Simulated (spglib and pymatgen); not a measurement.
Ca3WO6: monoclinic, a = 5.6033 Å, b = 5.8734 Å, c = 9.8354 Å, α = 90.00°, β = 124.25°, γ = 90.00°.

Question: Give the spacings of the planes (1 -1 1) and (103) and the angle between them.

Answer: d(1 -1 1) = 2.879 Å, d(103) = 1.916 Å, angle between normals 33.1°; both lie in the zone [-3 -2 1].

Question: Give the spacings of the planes (-1 0 1) and (332) and the angle between them.

Answer: d(-1 0 1) = 5.603 Å, d(332) = 1.042 Å, angle between normals 123.6°; both lie in the zone [-3 5 -3].

Question: Give the spacings of the planes (3 -1 0) and (2 3 -2) and the angle between them.

Answer: d(3 -1 0) = 1.493 Å, d(2 3 -2) = 1.605 Å, angle between normals 75.7°; both lie in the zone [2 6 11].

Coordinates from mp-779906 of the Materials Project (computed, not measured). Analysis: spglib and pymatgen, 0.01 Å.
